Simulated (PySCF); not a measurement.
Gas-phase reaction: 3 SnCl₃ + SnH₄ → 4 SnHCl + 5 Cl

Computed with PySCF (xtb for GFN2) and rigid-rotor harmonic-oscillator thermochemistry at 1 bar. † marks an energy on the PBE0/def2-TZVP geometry and frequencies; other levels use their own. MP2 freezes the core. Open shells (unrestricted): SnCl₃ (multiplicity 2), Cl (multiplicity 2, electronic degeneracy 6); the rest are closed-shell singlets. GFN2 has no spin-polarisation term. Spin-orbit splitting is ignored; it lowers the true energy and changes the entropy of Cl. B3LYP is the form with VWN-RPA correlation. Sn: scalar-relativistic def2 core potential, no spin-orbit coupling. SnCl₃, SnHCl: computed as isolated molecules; such fragments, hydroxides, amides, oligomers or adducts are transient or little studied in the gas. MP2 isn't extrapolated to the basis-set limit; its ΔH°(298 K) is 1310.1 kJ in def2-SVP and 1363.5 kJ in def2-TZVPP. The harmonic model lacks anharmonicity and excited electronic states, which grow with temperature; levels with a mode under 35 cm⁻¹ are left out. Soft modes under 120 cm⁻¹ make the harmonic entropy rough for SnCl₃.

ΔH° and ΔS° at 298 K: B3LYP/def2-TZVP† 1242 kJ, 654 J/K; BLYP/def2-TZVP† 1220 kJ, 654 J/K; GFN2-xTB 1089 kJ, 626 J/K; HF/def2-TZVP† 1005 kJ, 654 J/K; MP2/def2-SVP† 1310 kJ, 654 J/K; MP2/def2-TZVPP† 1364 kJ, 654 J/K.

Q: With the heat capacities included, give log10 K (1 bar) at 500, 800, 1000, 1400, 1800 K from B3LYP/def2-TZVP†, BLYP/def2-TZVP†, GFN2-xTB, HF/def2-TZVP†, MP2/def2-SVP†, MP2/def2-TZVPP†.

A: 
| T (K) | B3LYP/def2-TZVP† | BLYP/def2-TZVP† | GFN2-xTB | HF/def2-TZVP† | MP2/def2-SVP† | MP2/def2-TZVPP† |
|---|---|---|---|---|---|---|
| 500 | -95.6 | -93.3 | -81.1 | -70.8 | -102.7 | -108.3 |
| 800 | -47.0 | -45.6 | -38.4 | -31.5 | -51.5 | -55.0 |
| 1000 | -30.9 | -29.8 | -24.3 | -18.5 | -34.5 | -37.3 |
| 1400 | -12.5 | -11.7 | -8.1 | -3.7 | -15.1 | -17.1 |
| 1800 | -2.4 | -1.8 | 0.8 | 4.5 | -4.4 | -5.9 |
